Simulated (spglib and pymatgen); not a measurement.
An unreduced description of a crystal follows.

```
CELL_PARAMETERS angstrom
      3.09663    -5.36353     0.00000
      6.19327     0.00000     0.00000
     -6.19327     0.00000    10.18372
ATOMIC_POSITIONS crystal
  Ca 0.73293 0.08902 0.72144
  Ca 0.73293 0.71340 0.34582
  Ca 0.39959 0.88007 0.84582
  Ca 0.39959 0.25569 0.22144
  Li 0.23401 0.89905 0.53363
  Li 0.06626 0.98454 0.28363
  Li 0.89851 0.56680 0.03363
  Li 0.40175 0.56680 0.03363
  Li 0.73077 0.40229 0.53363
  Li 0.06626 0.48454 0.78363
  Li 0.23401 0.40229 0.53363
  Li 0.89851 0.07003 0.03363
```

Q: Determine the space group and list the independent atoms.

A: Hexagonal, point group 6/mmm, Pearson symbol hP12; the primitive cell holds 12 atoms. Sites, in one of the equivalent choices of origin:

Space group P6₃/mmc (No. 194); a = 6.193 Å, b = 6.193 Å, c = 10.184 Å, α = 90.00°, β = 90.00°, γ = 120.00°

```csv
atom,site,symmetry,x,y,z
Li,6h,mm2,0.1677,0.3355,0.2500
Li,2a,-3m.,0.0000,0.0000,0.0000
Ca,4f,3m.,0.6667,0.3333,0.0622
```

The structure is the DFT-relaxed one (GGA, GGA+U or r2SCAN) of Materials Project entry mp-570466. Analysis: spglib and pymatgen, 0.01 Å.
